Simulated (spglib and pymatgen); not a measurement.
Space group Cmcm (No. 63); a = 12.8924 Å, b = 7.4824 Å, c = 9.4468 Å, α = 90.00°, β = 90.00°, γ = 90.00°

```csv
atom,site,symmetry,x,y,z
Er,8g,..m,0.3357,0.3338,0.2500
Ga,4c,m2m,0.0000,0.1277,0.2500
Ga,16h,1,0.1666,0.1680,0.0782
Ga,8f,m..,0.0000,0.6658,0.0674
Ga,8g,..m,0.1044,0.4416,0.2500
Rh,8e,2..,0.3285,0.0000,0.0000
Rh,4a,2/m..,0.0000,0.0000,0.0000
```

Problem. Do the factor-group analysis of the Γ-point phonons.

Solution. Point group mmm, 28 atoms in the primitive cell, 84 modes. Γ = 11Ag + 11B1g + 8B2g + 9B3g + 8Au + 12B1u + 14B2u + 11B3u. Acoustic: B1u + B2u + B3u. IR active: 11B1u + 13B2u + 10B3u. Raman active: 11Ag + 11B1g + 8B2g + 9B3g. Silent: 8Au. (Labels as in phonopy's character tables, standard setting.)

Structure: Materials Project mp-1213067, relaxed with DFT. (spglib and pymatgen; tolerance 0.01 Å.)
